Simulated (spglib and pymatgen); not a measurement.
BaLa2O4 in Pnma

Space group Pnma (No. 62); a = 10.745 Å, b = 3.701 Å, c = 12.665 Å, α = β = γ = 90.00°

```tsv
atom	site	symmetry	x	y	z
Ba	4c	.m.	0.2500	0.2500	0.1465
La	4c	.m.	0.0748	0.7500	0.3858
La	4c	.m.	0.4179	0.2500	0.3882
O	4c	.m.	0.0129	0.2500	0.2829
O	4c	.m.	0.0690	0.7500	0.0767
O	4c	.m.	0.1252	0.2500	0.5170
O	4c	.m.	0.2129	0.2500	0.8231
```

All O atoms are moved by 0.15 Å along [001], the rest is kept.

### Question
Give the symmetry of the changed crystal and its independent sites.

### Answer
Orthorhombic, point group mm2 (order 4, from 8), Pearson symbol oP28. Geometry alone; nothing is said of energy. Sites in one of the equivalent settings:

Space group Pmn2₁ (No. 31); a = 3.7008 Å, b = 10.7453 Å, c = 12.6646 Å, α = 90.00°, β = 90.00°, γ = 90.00°

| atom | site | symmetry | x | y | z |
|---|---|---|---|---|---|
| Ba | 2a | m.. | 0.0000 | 0.0000 | 0.1465 |
| Ba | 2a | m.. | 0.5000 | 0.5000 | 0.8535 |
| La | 2a | m.. | 0.0000 | 0.1752 | 0.8858 |
| La | 2a | m.. | 0.5000 | 0.3248 | 0.1142 |
| La | 2a | m.. | 0.0000 | 0.1679 | 0.3882 |
| La | 2a | m.. | 0.0000 | 0.6679 | 0.1118 |
| O | 2a | m.. | 0.0000 | 0.7629 | 0.2711 |
| O | 2a | m.. | 0.0000 | 0.2629 | 0.2052 |
| O | 2a | m.. | 0.0000 | 0.1810 | 0.5649 |
| O | 2a | m.. | 0.5000 | 0.3190 | 0.4114 |
| O | 2a | m.. | 0.5000 | 0.1248 | 0.0051 |
| O | 2a | m.. | 0.0000 | 0.3752 | 0.9712 |
| O | 2a | m.. | 0.5000 | 0.0371 | 0.3113 |
| O | 2a | m.. | 0.0000 | 0.4629 | 0.6650 |

Coordinates from mp-752656 of the Materials Project (computed, not measured). (spglib and pymatgen; tolerance 0.01 Å.)
